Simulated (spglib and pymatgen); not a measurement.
This cell was written in a non-standard basis with a shifted origin.

```yaml
crystal:
  lattice:
    - [7.06028, 2.36849, -0.93551]
    - [-9.18226, -3.00811, -6.23531]
    - [-2.26054, 4.72796, 5.37297]
  atoms:
    - { symbol: Co, position: [0.36329, 0.54815, 0.91382] }
    - { symbol: Co, position: [0.73231, 0.08081, 0.44648] }
    - { symbol: Co, position: [0.44647, 0.79497, 0.50336] }
    - { symbol: Co, position: [0.31095, 0.15945, 0.36784] }
    - { symbol: Co, position: [0.55323, 0.49127, 0.44648] }
    - { symbol: Co, position: [0.46212, 0.22880, 0.76583] }
    - { symbol: Co, position: [0.48549, 0.08081, 0.19966] }
    - { symbol: Co, position: [0.36783, 0.21633, 0.08200] }
    - { symbol: Co, position: [0.12101, 0.21633, 0.83518] }
    - { symbol: Co, position: [0.72141, 0.15945, 0.77830] }
    - { symbol: Co, position: [0.95283, 0.54815, 0.50336] }
    - { symbol: Co, position: [0.94193, 0.62679, 0.83518] }
    - { symbol: Co, position: [0.81731, 0.91263, 0.36784] }
    - { symbol: Co, position: [0.85693, 0.79497, 0.91382] }
    - { symbol: Co, position: [0.18875, 0.62679, 0.08200] }
    - { symbol: Co, position: [0.21212, 0.47880, 0.51583] }
    - { symbol: Co, position: [0.22777, 0.91263, 0.77830] }
    - { symbol: Co, position: [0.30641, 0.49127, 0.19966] }
    - { symbol: Er, position: [0.96212, 0.72880, 0.26583] }
    - { symbol: Er, position: [0.71212, 0.97880, 0.01583] }
    - { symbol: Si, position: [0.33712, 0.35380, 0.64083] }
    - { symbol: Si, position: [0.83712, 0.85380, 0.64083] }
    - { symbol: Si, position: [0.83712, 0.35380, 0.14083] }
    - { symbol: Si, position: [0.83712, 0.35380, 0.64083] }
```

Question: What is the symmetry of this crystal? Give space group, standard cell and sites.

Answer: Tetragonal, point group 4/mmm, Pearson symbol tI48; the primitive cell holds 24 atoms. Sites, in one of the equivalent choices of origin:

Space group I4₁/amd, origin choice 1 (No. 141); a = 9.6482 Å, b = 9.6482 Å, c = 6.2573 Å, α = 90.00°, β = 90.00°, γ = 90.00°

```
atom  site  symmetry       x       y       z
----  ----  --------  ------  ------  ------
Er      4b      -4m2  0.0000  0.0000  0.5000
Co      4a      -4m2  0.0000  0.0000  0.0000
Co     32i         1  0.2052  0.1234  0.1928
Si      8c     .2/m.  0.0000  0.2500  0.1250
```

The structure is the DFT-relaxed one (GGA, GGA+U or r2SCAN) of Materials Project entry mp-1191958. Analysis: spglib and pymatgen, 0.01 Å.
